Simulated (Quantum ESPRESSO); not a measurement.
```
BeLi2F4
1.0
    6.61267     3.81782     2.94562
   -6.61267     3.81782     2.94562
    0.00000    -7.63565     2.94562
Li Be F
12 6 24
Direct
  0.89830   0.72306   0.12329
  0.10170   0.27694   0.87671
  0.12329   0.89830   0.72306
  0.87671   0.10170   0.27694
  0.72306   0.12329   0.89830
  0.27694   0.87671   0.10170
  0.56141   0.38736   0.79513
  0.43859   0.61264   0.20487
  0.79513   0.56141   0.38736
  0.20487   0.43859   0.61264
  0.38736   0.79513   0.56141
  0.61264   0.20487   0.43859
  0.23396   0.05243   0.46085
  0.76604   0.94757   0.53915
  0.46085   0.23396   0.05243
  0.53915   0.76604   0.94757
  0.05243   0.46085   0.23396
  0.94757   0.53915   0.76604
  0.73372   0.39706   0.68851
  0.26628   0.60294   0.31149
  0.68851   0.73372   0.39706
  0.31149   0.26628   0.60294
  0.39706   0.68851   0.73372
  0.60294   0.31149   0.26628
  0.02644   0.97476   0.30776
  0.97356   0.02524   0.69224
  0.30776   0.02644   0.97476
  0.69224   0.97356   0.02524
  0.97476   0.30776   0.02644
  0.02524   0.69224   0.97356
  0.24322   0.92940   0.57188
  0.75678   0.07060   0.42812
  0.57188   0.24322   0.92940
  0.42812   0.75678   0.07060
  0.92940   0.57188   0.24322
  0.07060   0.42812   0.75678
  0.36318   0.03579   0.35658
  0.63682   0.96421   0.64342
  0.35658   0.36318   0.03579
  0.64342   0.63682   0.96421
  0.03579   0.35658   0.36318
  0.96421   0.64342   0.63682
```
Geometry: a computed entry of the Materials Project; it was not checked against measured cells. It is Li2BeF4 in R-3; whether this form has been observed was not checked. Stability against distortions was not tested.

A lattice sum over point charges, one formal value an element (Li +1, Be +2, F -1), with no Sternheimer factor, costs far less than a self-consistent run. Taken along the main axis of each site's self-consistent tensor, it gives:

```
site                               V along that axis, point charges (a.u.)
---------------------------------  ---------------------------------------
F1 (atoms 19, 20, 21, 22, 23, 24)                                    0.132
F2 (atoms 25, 26, 27, 28, 29, 30)                                    0.134
F3 (atoms 31, 32, 33, 34, 35, 36)                                    0.134
F4 (atoms 37, 38, 39, 40, 41, 42)                                    0.133
```

Question: How do the values of the PAW reconstruction of the field gradient on a scalar-relativistic PBE ground state (a modified build of Quantum ESPRESSO, JTH datasets) compare?

Answer: 
```json
[
 {"site": "F1", "Vzz, PAW (a.u.)": "0.646", "PAW over point charges": "4.9"},
 {"site": "F2", "Vzz, PAW (a.u.)": "0.638", "PAW over point charges": "4.8"},
 {"site": "F3", "Vzz, PAW (a.u.)": "0.666", "PAW over point charges": "5.0"},
 {"site": "F4", "Vzz, PAW (a.u.)": "0.615", "PAW over point charges": "4.6"}
]
```
  Cores are frozen. Against all-electron runs on small test molecules, this scheme's |Vzz| missed by −6 to +4 % (−29 % in KF) on F.
